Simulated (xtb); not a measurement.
Input for xtb: GFN2-xTB on FIMg (SMILES [F][Mg][I]), a point of a bond scan (R = 3.039 Å).

```
$ xtb mol.xyz --gfn 2 --sp --chrg 0 --uhf 0
3

Mg    -0.00000000    -0.00000000    -1.60062692
F     -0.00000000    -0.00000000    -3.35143998
I      0.00000000     0.00000000     1.43794763
```

Give the final energy of this run.

-9.1903 hartree.
